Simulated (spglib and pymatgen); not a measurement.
## Lu$_{2}$InCu$_{2}$: a form to analyse

```
CELL_PARAMETERS angstrom
      7.30812     0.00000     0.00000
      0.00000     7.30812     0.00000
      0.00000     0.00000     3.67286
ATOMIC_POSITIONS crystal
  Lu 0.66977 0.16977 0.50000
  Lu 0.33023 0.83023 0.50000
  Lu 0.83023 0.66977 0.50000
  Lu 0.16977 0.33023 0.50000
  In 0.50000 0.50000 0.00000
  In 0.00000 0.00000 0.00000
  Cu 0.12248 0.62248 0.00000
  Cu 0.87752 0.37752 0.00000
  Cu 0.37752 0.12248 0.00000
  Cu 0.62248 0.87752 0.00000
```

Question: Compute the reciprocal basis b1, b2, b3 (a_i·b_j = 2π δ_ij).

Answer: rows in 1/Å:
```
0.8598  0.0000  0.0000
0.0000  0.8598  0.0000
0.0000  0.0000  1.7107
```

Zone volume 1.265 Å⁻³.

Question: Reduce the Γ-centred 5×5×9 Monkhorst–Pack mesh by symmetry and time reversal: how many points are left?

Answer: 30 of 225.

Coordinates from mp-1080814 of the Materials Project (computed, not measured). Worked out with spglib and pymatgen to 0.01 Å.
